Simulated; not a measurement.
## Refining one setting for a sheet of YN (4 atoms in the cell)

```yaml
crystal:
  lattice:
    - [4.64903, 0.00000, 0.00000]
    - [-2.32451, 4.02618, 0.00000]
    - [0.00000, 0.00000, 19.95939]
  atoms:
    - { symbol: Y, position: [0.66667, 0.33333, 0.42053] }
    - { symbol: Y, position: [0.66667, 0.33333, 0.57947] }
    - { symbol: N, position: [0.33333, 0.66667, 0.35071] }
    - { symbol: N, position: [0.33333, 0.66667, 0.64929] }
```

Method of the run: PBEsol, default PAW files made with PBE (plane waves).

The starting cell was generated: these elements placed on a structure prototype, without a prior relaxation; it need not be a known phase or ordering of this composition. In the base run, forces exceed 1 eV/Å.

Held fixed: basis.ecutwfc = 420 eV; kpoints.mp_grid.grid = 7 7 1; hamiltonian.xc = pbesol; hamiltonian.pseudopotentials = {kind: paw} (the program's default PAW files); scf.occupations.method = methfessel_paxton; scf.occupations.width = 0.05 eV.

ΔF is the free energy per atom less that of the last row (28.0).

The series runs over vacuum between outermost atoms (Å) = 3.0; 4.0; 5.0; 6.0; 8.0; 10.0; 12.0; 14.0; 15.0; 18.0; 22.0; 28.0.

### Question
From which setting on does the energy stay within 0.5 meV/atom of the last one?

### Answer
From vacuum between outermost atoms (Å) = 8.0 on; the one before it is off by 0.94 meV/atom.

### Question
From which setting on does the largest force stay within 0.01 eV/Å of the last one?

### Answer
From vacuum between outermost atoms (Å) = 5.0 on; the one before it is off by 0.054 eV/Å. The value it settles on is 4.833 eV/Å at this level of theory and with the other settings as held.

```csv
vacuum between outermost atoms (Å),ΔF (meV/atom),largest force (eV/Å),plane waves,iterations
3.0,-23.9,4.807,3287,9
4.0,13.2,4.779,3699,14
5.0,3.9,4.841,4015,11
6.0,0.94,4.836,4413,11
8.0,0.06,4.833,5117,11
10.0,0.02,4.833,5819,11
12.0,0.07,4.833,6559,11
14.0,0.03,4.833,7333,11
15.0,0.02,4.833,7685,11
18.0,0.00,4.833,8775,10
22.0,0.03,4.833,10263,11
28.0,0.00,4.833,12479,11
```

Keys are those of the program.
